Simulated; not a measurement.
C2H3BO3, SMILES C1C(=O)B(O)O1.

The structure is a stationary point at PBE0-D3(BJ)/def2-SVP. This is a generated structure with no PubChem entry under its InChIKey; it may be hypothetical. The values are those of a single conformer.

Two levels are set side by side: PBE/def2-TZVPD and CAM-B3LYP/def2-TZVPD. Energy differences of separate SCF runs at the same geometry; the states with an electron removed or added have multiplicity 2 and 2. Differences are taken from unrounded values.

```
quantity                           CAM-B3LYP   PBE  PBE minus CAM-B3LYP
---------------------------------  ---------  ----  -------------------
vertical ionisation energy (eV)         9.76  9.33                -0.44
vertical singlet–triplet gap (eV)       2.55  2.35                -0.20
```
